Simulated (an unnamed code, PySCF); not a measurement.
Isomers of C5H6O: 1 is O=C1C=CCC1, 2 is o1cc(C)cc1; one conformer of each (the lowest of an xTB search), B3LYP-D3(BJ)/def2-TZVP minima.
Isomer 1 (charge 0, multiplicity 1, Z-matrix in Å and degrees):
```
C
H 1 1.0905
H 1 1.0905 2 107.05
C 1 1.5322 2 109.04 3 117.81
O 4 1.2090 1 125.88 2 -58.23
C 4 1.4779 5 127.12 1 180.00
C 6 1.3349 4 110.29 5 179.98
H 6 1.0802 7 127.11 4 179.99
H 7 1.0828 6 124.98 8 0.00
C 7 1.5050 9 121.79 6 -180.00
H 10 1.0934 7 110.68 9 -58.66
H 10 1.0934 11 106.12 7 -120.13
```
Isomer 2 (charge 0, multiplicity 1):
```xyz
12

C     -1.754    -0.028    -0.103
C     -0.266     0.083    -0.037
C      0.668    -0.965     0.277
C      1.903    -0.413     0.220
O      1.819     0.904    -0.107
C      0.492     1.186    -0.258
H     -2.170    -0.348     0.855
H     -2.208     0.929    -0.362
H     -2.064    -0.760    -0.853
H      0.435    -1.990     0.512
H      2.895    -0.799     0.376
H      0.251     2.201    -0.520
```

No zero-point or thermal terms.

Correlated levels freeze the cores. Rows in 6-31G* carry no dispersion term and start afresh at each structure (6-31G* with six Cartesian d functions).

Codes used: unnamed code (Gaussian orbitals); PySCF for 6-31G* rows, the dispersion terms. Each number belongs to the level named beside it.

```
level                     electronic energy of isomer 2 less that of isomer 1 (eV)
------------------------  --------------------------------------------------------
HF/6-31G*                                                                    0.588
PBE-D4/def2-TZVPP                                                            0.220
BLYP-D3(BJ)/def2-TZVPP                                                       0.277
revPBE/def2-TZVPP                                                            0.261
revPBE-D4/def2-TZVPP                                                         0.272
r2SCAN/def2-TZVPP                                                            0.240
r2SCAN-D3(BJ)/def2-TZVPP                                                     0.244
SCS-MP2/cc-pVTZ                                                              0.254
CCSD/cc-pVTZ                                                                     ?
```

Fill in the missing entries.


- CCSD/cc-pVTZ, electronic energy of isomer 2 less that of isomer 1 (eV): 0.324

The unnamed code is an electronic-structure program.
